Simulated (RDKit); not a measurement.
RDKit input (UFF):

```python
from rdkit import Chem
from rdkit.Chem import AllChem, rdDetermineBonds

mol = Chem.MolFromXYZFile('mol.xyz')
rdDetermineBonds.DetermineBonds(mol, charge=0)
print('SMILES', Chem.MolToSmiles(Chem.RemoveHs(mol)))
ff = AllChem.UFFGetMoleculeForceField(mol)
e0 = ff.CalcEnergy()
flag = ff.Minimize(maxIts=5000, forceTol=1e-5)
print(f'energy {e0:.4f} -> {ff.CalcEnergy():.4f} kcal/mol, converged: {flag == 0}')
print(Chem.MolToXYZBlock(mol))
```
mol.xyz:
```
4

N     -0.00000000    -0.00000000    -1.84027993
C     -0.00000000    -0.00000000    -0.68801003
C      0.00000000     0.00000000     0.68801003
N      0.00000000     0.00000000     1.84027993
```

**Question.** Which steric energies does it print, before and after the minimisation?

**Answer.** 0.54 and -0.07 kcal/mol. They count from the force field's own zero for this bonding and are no heats of formation.
